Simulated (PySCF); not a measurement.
Gas-phase reaction: NF3 + SiF3 → SiN + 3 F2

Energies from PySCF, thermal terms from the rigid-rotor harmonic-oscillator model, ideal gas at 1 bar. 'Table' is the NASA 1993 thermochemical table (part measured, part estimated). After a fit of one offset per element over all species, the range-separated, M06-2X, PBE0/def2-QZVP and CCSD(T)/def2-TZVPP enthalpies, where run, lie to one side of the table for NF3 (-20 kJ/mol), SiF3 (+99 kJ/mol), SiN (+118 kJ/mol): a fault of the table's entry, another state or a shared error of the levels is possible; this was not checked at source. † marks an energy on the PBE0/def2-TZVP geometry and frequencies. Open shells (unrestricted): SiF3 (multiplicity 2), SiN (multiplicity 2); the rest are closed-shell singlets. B3LYP is the form with VWN-RPA correlation. The harmonic model lacks anharmonicity and excited electronic states, which grow with temperature; levels with a mode under 35 cm⁻¹ are left out. The table's entry may be an old estimate for SiF3, SiN (not checked at source).

log10 K (1 bar standard state):

| T (K) | table | B3LYP/def2-TZVP† | BLYP/def2-TZVP† | M06-2X/def2-TZVP† |
|---|---|---|---|---|
| 800 | -89.0 | -89.3 | -84.0 | -95.5 |
| 1000 | -68.3 | -68.6 | -64.3 | -73.5 |
| 1400 | -44.7 | -44.9 | -41.9 | -48.5 |
| 1800 | -31.6 | -31.9 | -29.5 | -34.6 |
| 2000 | -27.0 | -27.3 | -25.2 | -29.8 |
Ten kJ in ΔG° is worth 0.65 decades in K at 800 K and 0.26 at 2000 K.
